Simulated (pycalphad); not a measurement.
## Phase fractions of Al-83.2Ti (at.%)

Computed with pycalphad from the COST 507 light-alloy database (1999), at 1 atm. The data set is of 1999 and partly superseded. Amounts are mole fractions of atoms. Kinetics are ignored, which matters at the lower temperatures.

| T (°C) | liquid | bcc | hcp | ALM_D019 |
|---|---|---|---|---|
| 1127 | - | 1.000 | - | - |
| 1047 | - | - | 1.000 | - |
| 847 | - | - | 0.897 | 0.103 |
| 767 | - | - | 0.695 | 0.305 |
| 687 | - | - | 0.570 | 0.430 |
| 607 | - | - | 0.494 | 0.506 |
| 527 | - | - | ___ | ___ |
| 447 | - | - | ___ | ___ |
| 367 | - | - | 0.426 | 0.574 |
| 287 | - | - | 0.427 | 0.573 |

**Question.** What belongs in the gaps?

**Answer.** 
- 527, hcp: 0.451
- 527, ALM_D019: 0.549
- 447, hcp: 0.432
- 447, ALM_D019: 0.568

Database names, with the compositions (at.%) that they take in these runs: ALM_D019: Ti 77-79 Al 21-23.
